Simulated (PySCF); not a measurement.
Gas-phase reaction: 3 Si2H5 = 2 c-Si3H6 + 3 H

Method: PySCF energies plus ideal-gas RRHO corrections (1 bar). † marks an energy on the PBE0/def2-TZVP geometry and frequencies; other levels use their own. MP2 and CCSD(T) freeze the core. 6-31G* has spherical d functions here. Open shells (unrestricted): Si2H5 (multiplicity 2), H (multiplicity 2); the rest are closed-shell singlets. Si2H5, c-Si3H6: computed as isolated molecules; such fragments, hydroxides, amides, oligomers or adducts are transient or little studied in the gas. MP2 isn't extrapolated to the basis-set limit; its ΔH°(298 K) is 461.7 kJ in def2-SVP and 462.3 kJ in def2-TZVPP. CCSD(T) isn't extrapolated to the basis-set limit; its ΔH°(298 K) is 500.1 kJ in def2-SVP and 502.1 kJ in def2-TZVPP. The harmonic model lacks anharmonicity and excited electronic states, which grow with temperature; levels with a mode under 35 cm⁻¹ are left out. Internal rotation in Si2H5 is treated as a harmonic vibration of one conformer, which makes the entropy rough.

ΔH° and ΔS° at 298 K: CCSD(T)/def2-TZVPP† 502 kJ, 83 J/K; HF/6-31G* 516 kJ, 71 J/K; HF/def2-TZVP† 525 kJ, 83 J/K; MP2/def2-SVP† 462 kJ, 83 J/K; MP2/def2-TZVPP† 462 kJ, 83 J/K.

With the heat capacities included, give log10 K (1 bar) at 800, 1200, 1400, 1600, 2000 K from CCSD(T)/def2-TZVPP†, HF/6-31G*, HF/def2-TZVP†, MP2/def2-SVP†, MP2/def2-TZVPP†.


```csv
T (K),CCSD(T)/def2-TZVPP†,HF/6-31G*,HF/def2-TZVP†,MP2/def2-SVP†,MP2/def2-TZVPP†
800,-27.7,-29.1,-29.1,-25.0,-25.1
1200,-16.2,-17.4,-17.2,-14.5,-14.5
1400,-12.9,-14.0,-13.8,-11.4,-11.5
1600,-10.5,-11.5,-11.2,-9.1,-9.2
2000,-6.9,-7.9,-7.5,-5.9,-5.9
```
